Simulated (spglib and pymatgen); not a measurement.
Space group R-3m, hexagonal axes (No. 166); a = 8.5585 Å, b = 8.5585 Å, c = 12.4508 Å, α = 90.00°, β = 90.00°, γ = 120.00°

```csv
atom,site,symmetry,x,y,z
Nd,6c,3m,0.0000,0.0000,0.3418
Fe,9d,.2/m,0.5000,0.5000,0.5000
Fe,18f,.2,0.0000,0.2903,0.0000
Fe,18h,.m,0.5017,0.0033,0.1572
Co,6c,3m,0.0000,0.0000,0.0937
```

**Question.** Which lines does a powder of this crystal give with Cu Kα radiation (λ = 1.54184 Å)?

**Answer.** Simulated powder pattern, Cu Kα, λ = 1.54184 Å (kinematic, ideal powder, no thermal factors, no anomalous dispersion; the 30 strongest lines at most, above 1 %, up to 2θ = 90°):

```tsv
2θ (°)	d (Å)	I/Imax (%)	hkl
25.07	3.552	6.1	(0 2 -2 1)
28.02	3.184	4.4	(2 0 -2 2)
29.99	2.979	38	(1 1 -2 3)
31.16	2.870	9.6	(1 0 -1 4)
32.77	2.733	5.8	(2 1 -3 1)
35.13	2.555	5.2	(1 2 -3 2)
36.36	2.471	41	(3 0 -3 0)
37.74	2.383	26	(0 2 -2 4)
42.24	2.140	64	(2 2 -4 0)
42.59	2.123	100	(3 0 -3 3)+(0 3 -3 3)
43.46	2.082	17	(2 1 -3 4)
43.62	2.075	31	(0006)
43.80	2.067	13	(2 0 -2 5)
47.83	1.902	22	(2 2 -4 3)
48.94	1.861	6.4	(1 2 -3 5)
56.07	1.640	4.6	(2 3 -5 2)
58.05	1.589	5.6	(0 3 -3 6)+(3 0 -3 6)
61.54	1.507	16	(1 4 -5 3)+(4 1 -5 3)
61.78	1.502	9.3	(2 1 -3 7)
62.21	1.492	9.9	(3 2 -5 4)
62.33	1.490	16	(2 2 -4 6)
65.43	1.426	4.1	(3 3 -6 0)
69.71	1.349	15	(3 3 -6 3)
71.70	1.316	4.2	(1 1 -2 9)
74.25	1.277	5.4	(2 4 -6 4)
77.23	1.235	16	(6 0 -6 0)
77.69	1.229	6.3	(3 2 -5 7)
78.08	1.224	4.8	(5 1 -6 4)
79.39	1.207	16	(3 0 -3 9)+(0 3 -3 9)
85.00	1.141	5.9	(5 2 -7 3)+(2 5 -7 3)
```

Structure: Materials Project mp-1190182, relaxed with DFT. (spglib and pymatgen; tolerance 0.01 Å.)
